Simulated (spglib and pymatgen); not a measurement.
Simulated powder pattern, Fe Kα, λ = 1.93735 Å (kinematic, ideal powder, no thermal factors, no anomalous dispersion; the 14 strongest lines at most, above 1 %, up to 2θ = 90°):

```json
[
 {"2θ (°)": "25.42", "I/Imax (%)": "10"},
 {"2θ (°)": "33.39", "I/Imax (%)": "100"},
 {"2θ (°)": "34.44", "I/Imax (%)": "44"},
 {"2θ (°)": "41.64", "I/Imax (%)": "70"},
 {"2θ (°)": "43.37", "I/Imax (%)": "27"},
 {"2θ (°)": "48.96", "I/Imax (%)": "20"},
 {"2θ (°)": "55.11", "I/Imax (%)": "14"},
 {"2θ (°)": "56.52", "I/Imax (%)": "23"},
 {"2θ (°)": "61.23", "I/Imax (%)": "18"},
 {"2θ (°)": "67.44", "I/Imax (%)": "16"},
 {"2θ (°)": "72.00", "I/Imax (%)": "14"},
 {"2θ (°)": "73.21", "I/Imax (%)": "12"},
 {"2θ (°)": "77.98", "I/Imax (%)": "19"},
 {"2θ (°)": "78.39", "I/Imax (%)": "12"}
]
```

Question: To which candidate does the pattern belong?
A. TlI, Cmcm (No. 63), a = 4.6755 Å, b = 13.0882 Å, c = 5.2437 Å, α = β = γ = 90.00°
B. TlCl, Fm-3m (No. 225), a = b = c = 6.4391 Å, α = β = γ = 90.00°
C. TlI, Pm-3m (No. 221), a = b = c = 4.2382 Å, α = β = γ = 90.00°
D. CuI, P4/nmm, origin choice 1 (No. 129), a = b = 4.0902 Å, c = 6.5515 Å, α = β = γ = 90.00°

Answer: A, TlI, Cmcm (No. 63), a = 4.6755 Å, b = 13.0882 Å, c = 5.2437 Å, α = β = γ = 90.00°

Other candidates: TlI, DFT-relaxed, Materials Project mp-23197; CuI, DFT-relaxed, Materials Project mp-22863; TlCl, DFT-relaxed, Materials Project mp-569639.

Structure: Materials Project mp-22858, relaxed with DFT. Worked out with spglib and pymatgen to 0.01 Å.
